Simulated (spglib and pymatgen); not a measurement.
The cell below is in an arbitrary setting: basis, origin, orientation and order of atoms are not standard.

```
CELL_PARAMETERS angstrom
      0.00000    10.59436   -10.59436
    -10.59436     0.00000    10.59436
     -5.29718    15.89154    -5.29718
ATOMIC_POSITIONS crystal
  Dy 0.32421 0.38991 0.01440
  Dy 0.73561 0.98675 0.88528
  Dy 0.54193 0.35763 0.01440
  Dy 0.63877 0.67219 0.94984
  Dy 0.13877 0.17219 0.94984
  Dy 0.95333 0.45447 0.88528
  Dy 0.23561 0.98675 0.88528
  Dy 0.13877 0.67219 0.94984
  Dy 0.29193 0.63991 0.01440
  Dy 0.32421 0.88991 0.01440
  Dy 0.04193 0.35763 0.01440
  Dy 0.63877 0.17219 0.94984
  Dy 0.79193 0.13991 0.01440
  Dy 0.95333 0.95447 0.88528
  Dy 0.48561 0.20447 0.88528
  Dy 0.98561 0.70447 0.88528
  O  0.67863 0.42077 0.17032
  O  0.30045 0.88833 0.77640
  O  0.10483 0.13975 0.21168
  O  0.00803 0.22665 0.12328
  O  0.26951 0.11773 0.77640
  O  0.13001 0.67369 0.68800
  O  0.66095 0.16193 0.68800
  O  0.14753 0.67069 0.21168
  O  0.94923 0.96347 0.17032
  O  0.59891 0.92361 0.72936
  O  0.26359 0.09855 0.29408
  O  0.61659 0.18245 0.21168
  O  0.87101 0.65301 0.72936
  O  0.02571 0.48549 0.60560
  O  0.40653 0.69137 0.17032
  O  0.97709 0.45605 0.12328
  O  0.23743 0.48699 0.12328
  O  0.25361 0.47373 0.60560
  O  0.25183 0.85889 0.29408
  O  0.32831 0.38091 0.72936
  O  0.17271 0.20463 0.68800
  O  0.02393 0.87065 0.29408
  O  0.01395 0.24583 0.60560
  O  0.04011 0.85739 0.77640
```

Question: Determine the space group and list the independent atoms.

Answer: Cubic, point group m-3, Pearson symbol cI80, bixbyite structure; the primitive cell holds 40 atoms. Sites, in one of the equivalent choices of origin:

Space group Ia-3 (No. 206); a = b = c = 10.5944 Å, α = β = γ = 90.00°

```tsv
atom	site	symmetry	x	y	z
Dy	24d	2..	0.0000	0.2500	0.2823
Dy	8a	.-3.	0.0000	0.0000	0.0000
O	48e	1	0.0985	0.3588	0.1294
```

Coordinates from mp-2345 of the Materials Project (computed, not measured). By spglib and pymatgen, symprec 0.01 Å.
